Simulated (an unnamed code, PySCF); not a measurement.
Gas-phase reaction (SMILES): C[Si](F)(F)F + 3 [SiH4] (SiH4) → C[SiH3] + 3 F[SiH3]; bond separation energy.

Structures are relaxed separately at B3LYP-D3(BJ)/def2-TZVP in the unnamed code. Cores are frozen in the correlated levels unless marked. Spin-orbit coupling is left out. Non-relativistic. Basis-set limits of correlation are two-point, X^-3; Hartree-Fock from the larger set. The bracket is a focal-point correction in the basis named. Thermal terms are rigid-rotor harmonic-oscillator values from B3LYP-D3(BJ) frequencies (unnamed code or PySCF) at 298.15 K and 1 atm. 1 Eh = 627.5095 kcal/mol.

| species | E, RI-MP2/CBS(cc-pV(T+d)Z,cc-pV(Q+d)Z)+[CCSD(T)-MP2]/cc-pV(T+d)Z (unnamed code) (Eh) | E, B3LYP-D3(BJ)/def2-TZVPD (unnamed code + dftd3) (Eh) | H - E (Eh) |
|---|---|---|---|
| C[Si](F)(F)F | -628.53961 | -629.36030 | 0.05319 |
| C[SiH3] | -330.73641 | -331.26788 | 0.06602 |
| F[SiH3] | -390.71877 | -391.27436 | 0.03157 |
| [SiH4] (SiH4) | -291.46100 | -291.91976 | 0.03520 |

Work out ΔE and ΔH at 298.15 K at the first level, then ΔH at the second.


1. ΔE = [(-330.73641) + 3×(-390.71877)] - [(-628.53961) + 3×(-291.46100)] = 0.02989 Eh = 18.8 kcal/mol at RI-MP2/CBS(cc-pV(T+d)Z,cc-pV(Q+d)Z)+[CCSD(T)-MP2]/cc-pV(T+d)Z.
2. The terms H - E add up to 0.00194 Eh, so ΔH = (0.02989 + (0.00194))×627.5095 = 20.0 kcal/mol.
3. At B3LYP-D3(BJ)/def2-TZVPD the same steps give ΔE = 18.0 and ΔH = 19.2 kcal/mol, a shift of -0.8 from the first level.
4. These values are not checked against measurement here, since the tables used lack a sound gas-phase enthalpy of formation for at least one species.
